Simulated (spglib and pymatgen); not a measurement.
## TaRe in Cmmm

Space group Cmmm (No. 65); a = 3.193 Å, b = 4.579 Å, c = 4.444 Å, α = 90.00°, β = 90.00°, γ = 90.00°

```csv
atom,site,symmetry,x,y,z
Ta,2c,mmm,0.0000,0.5000,0.5000
Re,2a,mmm,0.0000,0.0000,0.0000
```

The cell is strained by -3 % along [100]; perpendicular directions and fractional coordinates are kept.

### Question
Which space group has the crystal after this change?

### Answer
Orthorhombic, point group mmm (order 8, from 8), Pearson symbol oS4. Geometry alone; nothing is said of energy. Sites in one of the equivalent settings:

Space group Cmmm (No. 65); a = 3.0969 Å, b = 4.5786 Å, c = 4.4441 Å, α = β = γ = 90.00°

```tsv
atom	site	symmetry	x	y	z
Ta	2c	mmm	0.0000	0.5000	0.5000
Re	2a	mmm	0.0000	0.0000	0.0000
```

The structure is the DFT-relaxed one (GGA, GGA+U or r2SCAN) of Materials Project entry mp-1217894. Analysis: spglib and pymatgen, 0.01 Å.
